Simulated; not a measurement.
Input and output of a relaxation of cell and atoms for In (I4/mmm, 1 atom in the cell).

Method: PBE (plane waves, PAW).

The change in words: atoms on their sites; basis.ecutwfc: 420 eV → 250 eV; relax: default → cell and atoms. Reference geometry:
```xyz
1
Lattice="-1.6299 1.6299 2.4824 1.6299 -1.6299 2.4824 1.6299 1.6299 -2.4824" Properties=species:S:1:pos:R:3 pbc="T T T"
In     0.0000     0.0000     0.0000
```

Reference input (self-consistent single point, DFT, PBE, plane waves, default PAW files): basis.ecutwfc = 420 eV; kpoints.mp_grid.grid = 14 14 14; hamiltonian.xc = pbe; hamiltonian.pseudopotentials = {kind: paw} (the program's default PAW files); scf.occupations.method = fermi_dirac; scf.occupations.width = 0.1 eV. This run's input differs from it in these lines:

Input for the program:
```diff
@@ -9,3 +9,3 @@
 basis:
-  ecutwfc: 420.0
+  ecutwfc: 250.0
 kpoints:
@@ -17,2 +17,4 @@
   occupations: { method: fermi_dirac, width: 0.1 }
+relax:
+  cell: {}
 output:
```

Output, abridged:

```
   [... SCF lines of the steps left out ...]
relax step   1: F+E_penalty+E_count = -5596.93478443 eV  Δ(F+E_penalty+E_count) = +0.000e0 eV  max|allowed force component| = 0.000e0 eV/Å  Δτ_max = 0.0000 Å  P = +0.747 GPa  Ω = 26.378 Å³  (6 SCF iters, dr2 threshold 1.00e-7 eV, accepted)
relax step   2: F+E_penalty+E_count = -5596.81404604 eV  Δ(F+E_penalty+E_count) = +1.207e-1 eV  max|allowed force component| = 0.000e0 eV/Å  Δτ_max = 0.0000 Å  P = -4.689 GPa  Ω = 26.812 Å³  energy of the carried Pulay correction = -1.148e-1 eV  (4 [...]
   [... lines left out ...]
relax step  53: F+E_penalty+E_count = -5596.93260300 eV  Δ(F+E_penalty+E_count) = +7.530e-4 eV  max|allowed force component| = 0.000e0 eV/Å  Δτ_max = 0.0000 Å  P = +0.002 GPa  Ω = 26.854 Å³  energy of the carried Pulay correction = -7.546e-4 eV  (2 [...]
relax step  54: F+E_penalty+E_count = -5596.93302130 eV  Δ(F+E_penalty+E_count) = -4.183e-4 eV  max|allowed force component| = 0.000e0 eV/Å  Δτ_max = 0.0000 Å  P = +0.020 GPa  Ω = 26.854 Å³  stress off target by 4.58e-2 GPa  SCF on the basis [...]
basis re-selected at this cell: Δ(F+E_penalty+E_count) = -4.183e-4 eV, ΔP = +0.018 GPa vs the last step
Stability not checked: this state was not tested for a lower state beside it, because too few of the mixer's solves of this state at the end of the SCF gave a …
Free energy (F): -5596.933021 eV
Internal energy: -5596.918219 eV  (E = F + TS)
E sigma→0 (E₀):  -5596.925620 eV
Entropy (-TS):   -0.014802 eV (-14.802 meV/atom)
Fermi energy:    9.944763 eV
--- Forces (eV/Å), atoms counted from 1 ---
  atom   1  In     0.00000000     0.00000000     0.00000000
   [... lines left out ...]
to start a new deck from the relaxed geometry:
  cell:  # Å, volume = 26.8543 Å³
    - [-1.651164804357964, 1.651164804357964, 2.4624816546376564]
    - [1.651164804357964, -1.651164804357964, 2.4624816546376564]
    - [1.651164804357964, 1.651164804357964, -2.4624816546376564]
  atoms:
    - { symbol: In, position: [0.0, 0.0, 0.0] }
```

The run converged. 

Summary of the result:
| Property | Result |
|---|---|
| Free energy E − TS (on the zero of these files) | -5596.9330 eV |
| Fermi level (on the code's own zero) | 9.94 eV |
| Pressure | 0.02 GPa |
| Final cell | a = 3.3936 Å, b = 3.3936 Å, c = 3.3936 Å, α = 121.77°, β = 121.77°, γ = 86.96° |
| Final volume per atom | 26.85 Å³ |
| Relaxation steps | 54 |

The starting cell has typed, rounded lattice constants, without a prior relaxation at this level. Its lattice was rescaled by up to half a per cent. The relaxation keeps the symmetry of its start, so its end need not be a minimum. The program's pressure includes its estimate of the finite-basis (Pulay) stress. Without the estimate this run gives -41.98 GPa. The cutoff lies below the one recommended for these files.

Cost on one core of a shared machine: roughly 90 s.
